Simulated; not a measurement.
Unnamed-code run on ZnS (P6_3mc, 4 atoms in the cell): self-consistent single point.

Computed with HSE06, default PAW files made with PBE (plane waves; the unnamed code).

```
CELL_PARAMETERS angstrom
      3.80580     0.00000     0.00000
     -1.90290     3.29592     0.00000
      0.00000     0.00000     6.23798
ATOMIC_POSITIONS crystal
  Zn 0.33333 0.66667 0.00014
  Zn 0.66667 0.33333 0.50014
  S  0.33333 0.66667 0.37486
  S  0.66667 0.33333 0.87486
```

Reference input (self-consistent single point, DFT, HSE06, plane waves, default PAW files made with PBE): basis.ecutwfc = 420 eV; kpoints.mp_grid.grid = 6 6 3; hamiltonian.xc = hse06; hamiltonian.pseudopotentials = {kind: paw} (the program's default PAW files); scf.occupations.method = fixed. This run's input differs from it in these lines:

Input for the unnamed code:
```diff
@@ -11,3 +11,3 @@
 basis:
-  ecutwfc: 420.0
+  ecutwfc: 380.0
 kpoints:
```

Output (repeated stretches shortened):

```
   [... inner SCF lines left out ...]
SCF 1 stopped early in 3 iterations: F = -8445.428564 eV  dr2 = 2.50e-5
Functional: x = pbe(κ = 0.804, μ = 0.2195149727645171) + 0.25 (exact − pbe) at short range (hse, ω = 0.20786987370883472 Å⁻¹), c = pbe(β = 0.06672455060314922); HSE06 as pw.x's `hse` composes it (authors' and Libxc's form: `xc: wpbeh`)
Exchange kernel: α = 0.2500, screened, ω = 0.2079 Å⁻¹, Wigner–Seitz truncation, v(0) = 1045.5667 eV·Å³, q-mesh 6×6×3, nearest image of the exchange supercell L = 18.71 Å, pair-density grid 18×18×30, without the augmentation charges, whose exchange [...]
SCF 2 stopped early in 6 iterations: F = -8446.783157 eV  dr2 = 1.85e-6
hybrid outer 1: dexx = +2.194e-2 eV, tail = 7.59e-5 eV
Exchange kernel: α = 0.2500, screened, ω = 0.2079 Å⁻¹, Wigner–Seitz truncation, v(0) = 1045.5667 eV·Å³, q-mesh 6×6×3, nearest image of the exchange supercell L = 18.71 Å, pair-density grid 18×18×30, without the augmentation charges, whose exchange [...]
SCF 3 converged in 5 iterations: F = -8446.782085 eV  dr2 = 2.78e-9
hybrid outer 2: dexx = +1.858e-6 eV, tail = 3.72e-8 eV, Δε = 3.77e-3 eV (about 1.02e-4 eV left of the loop's levels), ΔF = 1.97e-4 eV/Å (tail 2.19e-4)
hybrid SCF converged: 2 outer / 11 inner (+3 warm-up), last move |dexx| = 1.86e-6 eV, tail = 3.72e-8 eV
Stability not checked (fock_operator)
Free energy (F): -8446.782085 eV
Frozen-core exchange: fock
Internal energy: -8446.782085 eV  (E = F + TS)
E sigma→0 (E₀):  -8446.782085 eV
Fermi energy:    5.184393 eV
--- Forces (eV/Å), atoms counted from 1 ---
  atom   1  Zn     0.00000000    -0.00000000     0.00584781
  atom   2  Zn     0.00000000     0.00000000     0.00584781
  atom   3  S      0.00000000    -0.00000000    -0.00585134
  atom   4  S      0.00000000     0.00000000    -0.00585134
--- Stress (GPa, compression-positive) ---
        1.718737      -0.000000       0.000000
        0.000000       1.718737      -0.000000
       -0.000000       0.000000       1.645546
  P = ⅓ Tr σ = 1.6943 GPa (16.943 kbar)
  The stress holds the Pulay correction. Without it, at fixed plane waves, as pw.x and ABINIT print it: P = 1.5514 GPa
```

The run converged, with 14 iterations in all over 3 SCF loops. Against the reference run the free energy rises by 2.2 meV/atom, the pressure hardly changes (1.67 to 1.69 GPa), the largest force stays at 0.006 eV/Å and the gap on the mesh moves little (3.452 to 3.450 eV).

The starting cell comes from a database of computed structures (which also holds hypothetical and non-ambient phases and stackings), without a prior relaxation at this level. The unnamed code's pressure includes its estimate of the finite-basis (Pulay) stress. The cutoff lies below the one recommended for these files.

Cost on one core of a shared machine: roughly 70 s.
